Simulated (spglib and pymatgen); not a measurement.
Input:

```
SnSe2(Cl4O)2
1.0
    4.86559    -4.81280     0.00000
    4.86559     4.81280     0.00000
   -1.63873     0.00000    16.76824
Sn Se Cl O
2 4 16 4
Direct
  0.80064   0.19936   0.25000
  0.19936   0.80064   0.75000
  0.21341   0.09847   0.36647
  0.78659   0.90153   0.63353
  0.90153   0.78659   0.13353
  0.09847   0.21341   0.86647
  0.83296   0.30456   0.92554
  0.16704   0.69544   0.07446
  0.69544   0.16704   0.57446
  0.30456   0.83296   0.42554
  0.59135   0.91063   0.24061
  0.40865   0.08937   0.75939
  0.08937   0.40865   0.25939
  0.91063   0.59135   0.74061
  0.29280   0.18096   0.97450
  0.70720   0.81904   0.02550
  0.81904   0.70720   0.52550
  0.18096   0.29280   0.47450
  0.35757   0.63657   0.64187
  0.64243   0.36343   0.35813
  0.36343   0.64243   0.85813
  0.63657   0.35757   0.14187
  0.97187   0.01811   0.16320
  0.02813   0.98189   0.83680
  0.98189   0.02813   0.33680
  0.01811   0.97187   0.66320
```

What is the symmetry of this crystal? Give space group, standard cell and sites.

Monoclinic, point group 2/m, Pearson symbol mS52; the primitive cell holds 26 atoms. Sites, in one of the equivalent choices of origin:

Space group C2/c (No. 15); a = 9.7312 Å, b = 9.6256 Å, c = 16.8481 Å, α = γ = 90.00°, β = 95.58°

| atom | site | symmetry | x | y | z |
|---|---|---|---|---|---|
| Sn | 4e | 2 | 0.0000 | 0.1994 | 0.2500 |
| Se | 8f | 1 | 0.3441 | 0.4425 | 0.1335 |
| Cl | 8f | 1 | 0.4312 | 0.2642 | 0.0745 |
| Cl | 8f | 1 | 0.2490 | 0.1596 | 0.2594 |
| Cl | 8f | 1 | 0.2369 | 0.0559 | 0.4745 |
| Cl | 8f | 1 | 0.0029 | 0.3605 | 0.3581 |
| O | 8f | 1 | 0.0050 | 0.0231 | 0.3368 |

Structure: Materials Project mp-560193, relaxed with DFT. Worked out with spglib and pymatgen to 0.01 Å.
